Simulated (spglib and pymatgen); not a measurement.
Total pair distribution g(r) of the ideal crystal, all pairs weighted alike, broadened by a Gaussian of σ = 0.08 Å:

| r (Å) | g(r) |
|---|---|
| 2.4 | 0.00 |
| 2.5 | 0.12 |
| 2.6 | 0.97 |
| 2.7 | 1.92 |
| 2.8 | 1.85 |
| 2.9 | 2.67 |
| 3.0 | 2.99 |
| 3.1 | 3.29 |
| 3.2 | 3.43 |
| 3.3 | 2.61 |
| 3.4 | 0.85 |
| 3.5 | 0.55 |
| 3.6 | 0.52 |
| 3.7 | 0.14 |
| 3.8 | 0.01 |
| 3.9 | 0.00 |
| 4.0 | 0.00 |
| 4.1 | 0.00 |
| 4.2 | 0.04 |
| 4.3 | 0.17 |
| 4.4 | 0.48 |
| 4.5 | 0.57 |
| 4.6 | 0.82 |
| 4.7 | 1.38 |
| 4.8 | 1.83 |
| 4.9 | 2.03 |
| 5.0 | 1.34 |
| 5.1 | 1.34 |
| 5.2 | 1.62 |
| 5.3 | 1.41 |
| 5.4 | 1.96 |
| 5.5 | 1.73 |
| 5.6 | 0.66 |
| 5.7 | 0.24 |
| 5.8 | 0.32 |
| 5.9 | 0.20 |
| 6.0 | 0.30 |

Problem. To which candidate does the pair distribution belong?
A) CaHfS3, Pnma (No. 62), a = 7.0179 Å, b = 9.5982 Å, c = 6.5603 Å, α = β = γ = 90.00°
B) W(S4Cl3)2, P-1 (No. 2), a = 8.0794 Å, b = 8.0800 Å, c = 12.9854 Å, α = 100.51°, β = 96.97°, γ = 90.15°
C) Hf9W4S, P6₃/mmc (No. 194), a = b = 8.7005 Å, c = 8.5900 Å, α = β = 90.00°, γ = 120.00°

Solution. C, Hf9W4S, P6₃/mmc (No. 194), a = b = 8.7005 Å, c = 8.5900 Å, α = β = 90.00°, γ = 120.00°

Other candidates: W(S4Cl3)2, DFT-relaxed, Materials Project mp-28575; CaHfS3, DFT-relaxed, Materials Project mp-1190098.

Coordinates from mp-1193767 of the Materials Project (computed, not measured). By spglib and pymatgen, symprec 0.01 Å.
